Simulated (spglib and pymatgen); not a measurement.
**LaGaNi in P2₁/c**

Space group P2₁/c (No. 14); a = 6.0825 Å, b = 6.4256 Å, c = 7.7836 Å, α = 90.00°, β = 123.93°, γ = 90.00°

```json
[
 {"atom": "La", "site": "4e", "symmetry": "1", "x": "0.2850", "y": "0.1484", "z": "0.0837"},
 {"atom": "Ga", "site": "4e", "symmetry": "1", "x": "0.7610", "y": "0.3627", "z": "0.0786"},
 {"atom": "Ni", "site": "4e", "symmetry": "1", "x": "0.1330", "y": "0.5921", "z": "0.1776"}
]
```

Q: How many optical modes are there at Γ, of which symmetry, and which show in IR and Raman spectra?

A: Point group 2/m, 12 atoms in the primitive cell, 36 modes. Γ = 9Ag + 9Bg + 9Au + 9Bu. Acoustic: Au + 2Bu. IR active: 8Au + 7Bu. Raman active: 9Ag + 9Bg. Silent: none. (Labels as in phonopy's character tables, standard setting.)

Coordinates from mp-1102982 of the Materials Project (computed, not measured). By spglib and pymatgen, symprec 0.01 Å.
